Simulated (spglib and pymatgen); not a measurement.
## Na2WO4 structure problem

```
Na2WO4
1.0
    0.00000     4.53744     4.53744
    4.53744     0.00000     4.53744
    4.53744     4.53744     0.00000
Na W O
4 2 8
Direct
  0.62500   0.12500   0.12500
  0.12500   0.12500   0.62500
  0.12500   0.62500   0.12500
  0.12500   0.12500   0.12500
  0.75000   0.75000   0.75000
  0.50000   0.50000   0.50000
  0.40767   0.86411   0.86411
  0.38589   0.38589   0.84233
  0.86411   0.40767   0.86411
  0.38589   0.38589   0.38589
  0.86411   0.86411   0.86411
  0.38589   0.84233   0.38589
  0.86411   0.86411   0.40767
  0.84233   0.38589   0.38589
```

Question: Give the reciprocal lattice vectors (with 2π) and the volume of the Brillouin zone.

Answer: rows in 1/Å:
```
-0.6924   0.6924   0.6924
 0.6924  -0.6924   0.6924
 0.6924   0.6924  -0.6924
```

Zone volume 1.328 Å⁻³.

Question: How many irreducible k-points remain of a Γ-centred 6×6×6 mesh, with time reversal?

Answer: 16 of 216.

Question: Give a standard band path and its points in this reciprocal basis.

Answer: One answer among several that fit: the path of Hinuma et al. (seekpath, lattice type cF2): Γ–X, X–U, K–Γ, Γ–L, L–W, W–X.

```json
[
 {"point": "Γ", "k1": "0.0000", "k2": "0.0000", "k3": "0.0000"},
 {"point": "X", "k1": "0.5000", "k2": "0.0000", "k3": "0.5000"},
 {"point": "U", "k1": "0.6250", "k2": "0.2500", "k3": "0.6250"},
 {"point": "K", "k1": "0.3750", "k2": "0.3750", "k3": "0.7500"},
 {"point": "L", "k1": "0.5000", "k2": "0.5000", "k3": "0.5000"},
 {"point": "W", "k1": "0.5000", "k2": "0.2500", "k3": "0.7500"}
]
```

Coordinates from mp-18803 of the Materials Project (computed, not measured). (spglib and pymatgen; tolerance 0.01 Å.)
